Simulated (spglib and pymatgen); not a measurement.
**SmH₃O₃: one structure**

```
CELL_PARAMETERS angstrom
      6.35167     0.00000     0.00000
     -3.17584     5.50071     0.00000
      0.00000     0.00000     3.65228
ATOMIC_POSITIONS crystal
  Sm 0.33333 0.66667 0.25000
  Sm 0.66667 0.33333 0.75000
  H  0.86236 0.72462 0.25000
  H  0.13764 0.27538 0.75000
  H  0.13774 0.86236 0.75000
  H  0.86226 0.13764 0.25000
  H  0.27538 0.13774 0.25000
  H  0.72462 0.86226 0.75000
  O  0.91710 0.60751 0.25000
  O  0.08290 0.39249 0.75000
  O  0.30959 0.91710 0.75000
  O  0.69041 0.08290 0.25000
  O  0.39249 0.30959 0.25000
  O  0.60751 0.69041 0.75000
```

**Question.** Give the reciprocal lattice vectors (with 2π) and the volume of the Brillouin zone.

**Answer.** rows in 1/Å:
```
0.9892  0.5711  0.0000
0.0000  1.1423  0.0000
0.0000  0.0000  1.7203
```

Zone volume 1.944 Å⁻³.

**Question.** Reduce the Γ-centred 6×6×9 Monkhorst–Pack mesh by symmetry and time reversal: how many points are left?

**Answer.** 40 of 324.

**Question.** Which high-symmetry points and path would a band plot use?

**Answer.** This is not unique; one that fits is the path of Hinuma et al. (seekpath, lattice type hP2): Γ–M, M–K, K–Γ, Γ–A, A–L, L–H, H–A, L–M, H–K.

| point | k1 | k2 | k3 |
|---|---|---|---|
| Γ | 0.0000 | 0.0000 | 0.0000 |
| M | 0.5000 | 0.0000 | 0.0000 |
| K | 0.3333 | 0.3333 | 0.0000 |
| A | 0.0000 | 0.0000 | 0.5000 |
| L | 0.5000 | 0.0000 | 0.5000 |
| H | 0.3333 | 0.3333 | 0.5000 |

Structure: Materials Project mp-625402, relaxed with DFT. Worked out with spglib and pymatgen to 0.01 Å.
